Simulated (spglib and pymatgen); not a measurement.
**BiPd in P6₃/mmc**

```cif
data_Bi2Pd2
_chemical_formula_sum 'Bi2 Pd2'
_space_group_name_H-M_alt 'P63/mmc'
_space_group_IT_number 194
_space_group_name_Hall '-P 6c 2c'
_cell_length_a 4.28082
_cell_length_b 4.28082
_cell_length_c 5.69780
_cell_angle_alpha 90.000
_cell_angle_beta 90.000
_cell_angle_gamma 120.000
loop_
_atom_site_label
_atom_site_type_symbol
_atom_site_symmetry_multiplicity
_atom_site_Wyckoff_symbol
_atom_site_fract_x
_atom_site_fract_y
_atom_site_fract_z
_atom_site_occupancy
Bi1 Bi 2 c 0.33333 0.66667 0.25000 1
Pd1 Pd 2 a 0.00000 0.00000 0.00000 1
```

Problem. What layers does a cut along (110) meet, and what is the surface unit cell?

Solution. Surface mesh 5.698 Å × 7.415 Å, angle 90.0°, area 42.25 Å². The stacking repeats (up to a lateral shift) every 2.140 Å. Layers (atoms within 0.1 Å grouped), per mesh:

| layer | height (Å) | atoms | gap to next (Å) |
|---|---|---|---|
| 1 | 0.00 | Bi2 Pd2 | 2.14 |

The structure is the DFT-relaxed one (GGA, GGA+U or r2SCAN) of Materials Project entry mp-1008488. By spglib and pymatgen, symprec 0.01 Å.
